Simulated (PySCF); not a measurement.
These are PBE0-D4/def2-TZVP (PySCF 2.14.0) values and carry that method's errors. Gas-phase values, no solvent. One relaxed conformer stands for a flexible species; it need not be the lowest. Excitations are Tamm–Dancoff values on a coarser integration grid. The basis has no diffuse functions, so Rydberg states are missing or too high.

Reference species (SMILES): `NC(O)=C=O` (neutral, multiplicity 1).

```yaml
S1 excitation (TDA): 3.07 eV
HOMO–LUMO gap: 5.16 eV
LUMO: -1.01 eV
S1 oscillator strength: 0.001
```

Changed species: `C(=N\[H])/OC=O` (N–C–O–C torsion 180°, C–O–C–O torsion 0°).

**Question.** What does the change do to the S1 excitation (TDA), HOMO–LUMO gap, LUMO and S1 oscillator strength?

**Answer.** the S1 excitation (TDA) increases by 2.36 eV, to 5.43 eV; the HOMO–LUMO gap rises by 2.12 eV, to 7.28 eV; the LUMO drops by 0.09 eV, to -1.10 eV; the S1 oscillator strength is nearly the same.
